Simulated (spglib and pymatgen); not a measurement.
The cell below is in an arbitrary setting: basis, origin, orientation and order of atoms are not standard.

```
V3Fe
1.0
    2.51046     3.83579    -4.65339
    2.77288    -0.20608     5.91087
    1.65448    -3.34935     2.71651
Fe V
2 6
Direct
  0.88358   0.26529   0.41469
  0.38358   0.76529   0.91469
  0.88358   0.01529   0.16469
  0.13358   0.76529   0.16469
  0.88358   0.51529   0.66469
  0.38358   0.26529   0.16469
  0.38358   0.26529   0.66469
  0.63358   0.76529   0.66469
```

Problem. Find the space group, the conventional cell and the occupied Wyckoff positions.

Solution. Cubic, point group m-3m, Pearson symbol cP8, A15 (Cr3Si type) structure; the primitive cell holds 8 atoms. Sites, in one of the equivalent choices of origin:

Space group Pm-3n (No. 223); a = 4.6190 Å, b = 4.6190 Å, c = 4.6190 Å, α = 90.00°, β = 90.00°, γ = 90.00°

```json
[
 {"atom": "V", "site": "6c", "symmetry": "-4m.2", "x": "0.0000", "y": "0.5000", "z": "0.2500"},
 {"atom": "Fe", "site": "2a", "symmetry": "m-3.", "x": "0.0000", "y": "0.0000", "z": "0.0000"}
]
```

The structure is the DFT-relaxed one (GGA, GGA+U or r2SCAN) of Materials Project entry mp-1079399. Analysis: spglib and pymatgen, 0.01 Å.
